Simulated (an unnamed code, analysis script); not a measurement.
Computed results, one entry a study.

```xyz
10
Lattice="-4.264 4.264 0.000 4.264 4.264 0.000 2.132 -2.132 -6.690" Properties=species:S:1:pos:R:3 pbc="T T T" subject="BaMn2As2: which texture of moments is lowest" method="PBEsol, PAW set soft_1 (files made for PBE); spinors, patterns of moment directions started one by one (and 2 further levels or steps)" program="unnamed code and analysis script 1" settings_of_one_run="cutoff 420 eV, 7×7×7 k-mesh, Fermi-Dirac occupations, smearing width 0.05 eV, patterns started 6" notes="Without spin–orbit coupling only the angles between moments count. Only the listed patterns were tried. In doubt: the program’s search for lower states was switched off, so a lower magnetic state than those reached may exist." lowest_state_found="antiferromagnetic" mean_cosine_between_nearest_magnetic_neighbours_there="-1.0" net_moment_of_the_lowest_state="0 μB a cell" mean_moment_in_the_lowest_state="3.68 μB"
Ba    0.000    0.000    0.000
Ba    0.000    4.264    0.000
Mn    2.132    0.000   -3.345
Mn    2.132    4.264   -3.345
Mn    0.000    2.132   -3.345
Mn    4.264    2.132   -3.345
As    0.000    0.000   -4.843
As    0.000    4.264   -4.843
As   -2.132    2.132   -1.848
As    2.132    2.132   -1.848
```

Measured cost of this study's runs, whether or not they are used above (unnamed code, BaMn2As2, 10 atoms, cutoff 420 eV), on shared hosts:

| run | level | k-mesh | hardware | runs | wall time |
| --- | --- | --- | --- | --- | --- |
| SCF | PBEsol, spin-polarised | 4×4×4 | 2 threads of Arm Neoverse V2 | 1 | 37 s |
| SCF, from a saved state | PBEsol, spin-polarised | 7×7×7 | 4 threads of Arm Neoverse V2 | 1 | 35 s |
| SCF | PBEsol, noncollinear | 7×7×7 | 2 threads of Arm Neoverse V2 | 5 | 7.5 to 38 min each |

Each time is that of one step. Some steps read the files of earlier runs, which need not all be listed here.

[Logs and program files are shortened in this print: banners, set-up blocks, solver, clock and traceback lines can be left out without a mark of their own.]

[Logs are printed without paths, hosts, clocks, repeated set-up lines and the standing remarks that a program may print on its own settings, such as how far it seeks lower states.]

[Hosts, paths, dates, database ids (printed as entryN), source tags and the programs' standing remarks are cut or masked in the printed files.]
